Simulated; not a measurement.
Calculation: frozen-core CCSD(T)/cc-pVTZ // B3LYP-D3(BJ)/def2-TZVP.

Input for the program:
```yaml
crystal:
  periodic: [false, false, false]
  atoms:
    - { symbol: O, position_ang: [-0.720689, 1.50747, 0.610318] }
    - { symbol: C, position_ang: [-0.959507, 0.302541, 0.755529] }
    - { symbol: C, position_ang: [-0.196537, -0.735854, 0.127964] }
    - { symbol: C, position_ang: [0.851386, -0.404177, -0.674938] }
    - { symbol: O, position_ang: [1.22311, 0.833485, -0.922192] }
    - { symbol: H, position_ang: [-1.800666, -0.001527, 1.398917] }
    - { symbol: H, position_ang: [-0.449301, -1.772562, 0.289604] }
    - { symbol: H, position_ang: [1.461579, -1.149976, -1.173947] }
    - { symbol: H, position_ang: [0.590626, 1.4206, -0.411254] }
basis:
  gaussian: { orbitals: cc-pVTZ }
correlation:
  method: ccsd_t
```

Output:

```
WARN dft: RAYON_NUM_THREADS=2 ignored (pool sized by the plan → 2); use --threads N
Functional definition: HF
1215 factors; integrals over basis functions are off by at most 8.1e-4 eV
mean field evaluation 1: about -7227.0639 eV, gradient 4.1e1 eV
mean field evaluation 2: about -7227.3650 eV, gradient 4.1e1 eV
mean field evaluation 4: about -7230.8715 eV, gradient 5.2e0 eV
mean field evaluation 8: about -7230.9596 eV, gradient 5.2e-1 eV
mean field evaluation 16: about -7230.9625 eV, gradient 7.4e-6 eV
mean field -7230.96250983 eV, -265.7329709137 hartree, gradient 7.4e-6 eV, S^2 0.000000; 0 other end points of the search recorded, 0 dependent functions left out
5 core orbitals not correlated
reference -7230.96250983 eV, -265.7329709137 hartree; 14, 14 occupied and 187, 187 virtual orbitals, 1215 factors
second order -25.84699139 eV of doubles, -0.00000000 eV of singles
cycle   1  -25.39699812 eV  change    4.5e-1 eV  update   1.3e-1
cycle   2  -26.08315994 eV  change   -6.9e-1 eV  update   4.3e-2
cycle   3  -26.26678225 eV  change   -1.8e-1 eV  update   2.4e-2
cycle   4  -26.24631356 eV  change    2.0e-2 eV  update   7.6e-3
cycle   5  -26.23963741 eV  change    6.7e-3 eV  update   3.7e-3
cycle   6  -26.24242136 eV  change   -2.8e-3 eV  update   1.1e-3
cycle   7  -26.24208724 eV  change    3.3e-4 eV  update   4.8e-4
cycle   8  -26.24178664 eV  change    3.0e-4 eV  update   1.6e-4
cycle   9  -26.24191668 eV  change   -1.3e-4 eV  update   7.3e-5
cycle  10  -26.24192921 eV  change   -1.3e-5 eV  update   3.5e-5
perturbative correction -1.22751319 eV, -0.0451102779 hartree
Total energy: -7258.43195223 eV, -266.7424543024 hartree
```

Cost: about 3 core-minutes (a rough figure).
